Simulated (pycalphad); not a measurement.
Computed with pycalphad from the COST 507 light-alloy database (1999), at 1 atm. These are 1990s assessments: newer ones move some temperatures and phases. Phase fractions are per mole of atoms. Diffusion is slow at the low end, where real alloys seldom reach equilibrium.

### Question
Give the equilibrium state of Ta-9.3Al (at.%) at 1250 K.

### Answer
```
T = 1250.00 K, P = 101325 Pa, N = 1 mol of atoms
G = -78962 J/mol, H = 18874 J/mol, S = 78.27 J/(mol K)  (SER reference)
chemical potentials (J/mol): Ta -74154, Al -125849
phase             fraction      x(Ta)      x(Al)
BCC_A2              0.7198     0.9750     0.0250
SIGMA               0.2802     0.7323     0.2677
```

### Question
Give the equilibrium state of Ta-9.3Al (at.%) at 2700 K.

### Answer
bcc, fraction 0.770, with 4.4 Al at.%; liquid, fraction 0.230, with 25.8 Al at.%.

Database names, with the compositions (at.%) that they take in these runs: SIGMA: Ta 72 Al 27. BCC_A2 is bcc.
